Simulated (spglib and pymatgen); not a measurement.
```cif
data_Ce8Ge16Pt8
_chemical_formula_sum 'Ce8 Ge16 Pt8'
_space_group_name_H-M_alt 'Immm'
_space_group_IT_number 71
_space_group_name_Hall '-I 2 2'
_cell_length_a 4.45225
_cell_length_b 8.79258
_cell_length_c 16.57840
_cell_angle_alpha 90.000
_cell_angle_beta 90.000
_cell_angle_gamma 90.000
loop_
_atom_site_label
_atom_site_type_symbol
_atom_site_symmetry_multiplicity
_atom_site_Wyckoff_symbol
_atom_site_fract_x
_atom_site_fract_y
_atom_site_fract_z
_atom_site_occupancy
Ce1 Ce 4 g 0.00000 0.25310 0.00000 1
Ce2 Ce 4 j 0.00000 0.50000 0.20352 1
Ge1 Ge 4 j 0.50000 0.00000 0.07340 1
Ge2 Ge 4 i 0.00000 0.00000 0.42562 1
Ge3 Ge 8 l 0.00000 0.15043 0.19811 1
Pt1 Pt 8 l 0.00000 0.25322 0.34989 1
```

**Question.** Describe the stacking of atomic layers parallel to (110) and the surface mesh of an ideal cut.

**Answer.** Surface mesh 9.643 Å × 9.643 Å, angle 118.5°, area 81.69 Å². The stacking repeats (up to a lateral shift) every 3.972 Å. Layers (atoms within 0.1 Å grouped), per mesh:

| layer | height (Å) | atoms | gap to next (Å) |
|---|---|---|---|
| 1 | 0.00 | Ce2 Ge2 | 0.98 |
| 2 | 0.98 | Pt2 Ce | 0.41 |
| 3 | 1.39 | Ge2 | 0.60 |
| 4 | 1.99 | Ge2 | 0.60 |
| 5 | 2.58 | Ge2 | 0.41 |
| 6 | 2.99 | Ce Pt2 | 0.98 |

Coordinates from mp-1189580 of the Materials Project (computed, not measured). By spglib and pymatgen, symprec 0.01 Å.
